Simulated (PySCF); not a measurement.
Level of theory: r2SCAN-D4/def2-TZVP (PySCF). Isolated molecules, 0 K electronic values unless said otherwise. One relaxed conformer stands for a flexible species; it need not be the lowest. Excitations are Tamm–Dancoff values on a coarser integration grid. The basis has no diffuse functions, so Rydberg states are missing or too high.

Reference species (SMILES): `NC/N=C\O` (neutral, multiplicity 1).

```json
{
 "T1 excitation (TDA)": "4.86 eV",
 "S1–T1 gap (TDA)": "1.30 eV",
 "HOMO–LUMO gap": "5.89 eV"
}
```

After one change: the T1 excitation (TDA) drops by 0.14 eV; the S1–T1 gap (TDA) rises by 0.17 eV; the HOMO–LUMO gap falls by 0.20 eV.

### Question
What was changed between the two runs? The new species is one of these.
(A) `[H]/N=C/OCN`
(B) `NC/N=C/O`
(C) `[H]/N=C/NCO`
(D) `NCNC=O`

### Answer
C, `[H]/N=C/NCO`
